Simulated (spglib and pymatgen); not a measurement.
Total pair distribution g(r) of the ideal crystal, all pairs weighted alike, broadened by a Gaussian of σ = 0.08 Å:

```csv
r (Å),g(r)
2.2,0.00
2.3,0.07
2.4,0.69
2.5,1.81
2.6,2.40
2.7,3.68
2.8,2.71
2.9,1.75
3.0,1.66
3.1,1.08
3.2,0.68
3.3,1.04
3.4,1.36
3.5,1.26
3.6,0.46
3.7,0.33
3.8,0.26
3.9,0.29
4.0,0.19
4.1,0.04
4.2,0.24
4.3,1.24
4.4,2.07
4.5,1.67
4.6,1.05
4.7,1.31
4.8,1.34
4.9,0.76
5.0,0.70
5.1,1.07
5.2,1.02
5.3,0.66
5.4,0.43
5.5,1.07
5.6,1.85
5.7,2.09
5.8,1.64
5.9,1.03
6.0,0.99
```

### Question
Pick the candidate that matches the pair distribution.
(A) AlSiMo6, Pm-3 (No. 200), a = b = c = 4.9218 Å, α = β = γ = 90.00°
(B) HfSiO4, I4₁/amd, origin choice 1 (No. 141), a = b = 6.5534 Å, c = 5.9645 Å, α = β = γ = 90.00°
(C) HfSiMo, Pnma (No. 62), a = 6.9349 Å, b = 3.4800 Å, c = 8.1678 Å, α = β = γ = 90.00°
(D) SiNi3Mo2, P6₃/mmc (No. 194), a = b = 4.7262 Å, c = 7.4689 Å, α = β = 90.00°, γ = 120.00°

### Answer
C, HfSiMo, Pnma (No. 62), a = 6.9349 Å, b = 3.4800 Å, c = 8.1678 Å, α = β = γ = 90.00°

Other candidates: HfSiO4, DFT-relaxed, Materials Project mp-4609; AlSiMo6, DFT-relaxed, Materials Project mp-1228032; SiNi3Mo2, DFT-relaxed, Materials Project mp-1219280.

Structure: Materials Project mp-22258, relaxed with DFT. Worked out with spglib and pymatgen to 0.01 Å.
